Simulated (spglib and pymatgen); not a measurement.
## La2(ZnGe2)3 in Cmcm

Space group Cmcm (No. 63); a = 5.9908 Å, b = 24.9642 Å, c = 5.9868 Å, α = 90.00°, β = 90.00°, γ = 90.00°

| atom | site | symmetry | x | y | z |
|---|---|---|---|---|---|
| La | 4c | m2m | 0.0000 | 0.1063 | 0.7500 |
| La | 4c | m2m | 0.0000 | 0.6060 | 0.2500 |
| Zn | 8e | 2.. | 0.2398 | 0.0000 | 0.0000 |
| Zn | 4c | m2m | 0.0000 | 0.3386 | 0.2500 |
| Ge | 16h | 1 | 0.2131 | 0.2021 | 0.0368 |
| Ge | 4c | m2m | 0.0000 | 0.0643 | 0.2500 |
| Ge | 4c | m2m | 0.0000 | 0.4416 | 0.2500 |

Task: Generate every atomic position in the conventional cell.

Result: 44 atoms, in fractional coordinates:

```json
[
 {"atom": "La", "x": "0.0000", "y": "0.1063", "z": "0.7500"},
 {"atom": "La", "x": "0.0000", "y": "0.8937", "z": "0.2500"},
 {"atom": "La", "x": "0.5000", "y": "0.3937", "z": "0.2500"},
 {"atom": "La", "x": "0.5000", "y": "0.6063", "z": "0.7500"},
 {"atom": "La", "x": "0.0000", "y": "0.3940", "z": "0.7500"},
 {"atom": "La", "x": "0.0000", "y": "0.6060", "z": "0.2500"},
 {"atom": "La", "x": "0.5000", "y": "0.1060", "z": "0.2500"},
 {"atom": "La", "x": "0.5000", "y": "0.8940", "z": "0.7500"},
 {"atom": "Zn", "x": "0.2398", "y": "0.0000", "z": "0.0000"},
 {"atom": "Zn", "x": "0.2398", "y": "0.0000", "z": "0.5000"},
 {"atom": "Zn", "x": "0.2602", "y": "0.5000", "z": "0.0000"},
 {"atom": "Zn", "x": "0.2602", "y": "0.5000", "z": "0.5000"},
 {"atom": "Zn", "x": "0.7398", "y": "0.5000", "z": "0.0000"},
 {"atom": "Zn", "x": "0.7398", "y": "0.5000", "z": "0.5000"},
 {"atom": "Zn", "x": "0.7602", "y": "0.0000", "z": "0.0000"},
 {"atom": "Zn", "x": "0.7602", "y": "0.0000", "z": "0.5000"},
 {"atom": "Zn", "x": "0.0000", "y": "0.3386", "z": "0.2500"},
 {"atom": "Zn", "x": "0.0000", "y": "0.6614", "z": "0.7500"},
 {"atom": "Zn", "x": "0.5000", "y": "0.1614", "z": "0.7500"},
 {"atom": "Zn", "x": "0.5000", "y": "0.8386", "z": "0.2500"},
 {"atom": "Ge", "x": "0.2131", "y": "0.2021", "z": "0.0368"},
 {"atom": "Ge", "x": "0.2131", "y": "0.2021", "z": "0.4632"},
 {"atom": "Ge", "x": "0.2131", "y": "0.7979", "z": "0.5368"},
 {"atom": "Ge", "x": "0.2131", "y": "0.7979", "z": "0.9632"},
 {"atom": "Ge", "x": "0.2869", "y": "0.2979", "z": "0.5368"},
 {"atom": "Ge", "x": "0.2869", "y": "0.2979", "z": "0.9632"},
 {"atom": "Ge", "x": "0.2869", "y": "0.7021", "z": "0.0368"},
 {"atom": "Ge", "x": "0.2869", "y": "0.7021", "z": "0.4632"},
 {"atom": "Ge", "x": "0.7131", "y": "0.2979", "z": "0.5368"},
 {"atom": "Ge", "x": "0.7131", "y": "0.2979", "z": "0.9632"},
 {"atom": "Ge", "x": "0.7131", "y": "0.7021", "z": "0.0368"},
 {"atom": "Ge", "x": "0.7131", "y": "0.7021", "z": "0.4632"},
 {"atom": "Ge", "x": "0.7869", "y": "0.2021", "z": "0.0368"},
 {"atom": "Ge", "x": "0.7869", "y": "0.2021", "z": "0.4632"},
 {"atom": "Ge", "x": "0.7869", "y": "0.7979", "z": "0.5368"},
 {"atom": "Ge", "x": "0.7869", "y": "0.7979", "z": "0.9632"},
 {"atom": "Ge", "x": "0.0000", "y": "0.0643", "z": "0.2500"},
 {"atom": "Ge", "x": "0.0000", "y": "0.9357", "z": "0.7500"},
 {"atom": "Ge", "x": "0.5000", "y": "0.4357", "z": "0.7500"},
 {"atom": "Ge", "x": "0.5000", "y": "0.5643", "z": "0.2500"},
 {"atom": "Ge", "x": "0.0000", "y": "0.4416", "z": "0.2500"},
 {"atom": "Ge", "x": "0.0000", "y": "0.5584", "z": "0.7500"},
 {"atom": "Ge", "x": "0.5000", "y": "0.0584", "z": "0.7500"},
 {"atom": "Ge", "x": "0.5000", "y": "0.9416", "z": "0.2500"}
]
```

The structure is the DFT-relaxed one (GGA, GGA+U or r2SCAN) of Materials Project entry mp-639526. By spglib and pymatgen, symprec 0.01 Å.
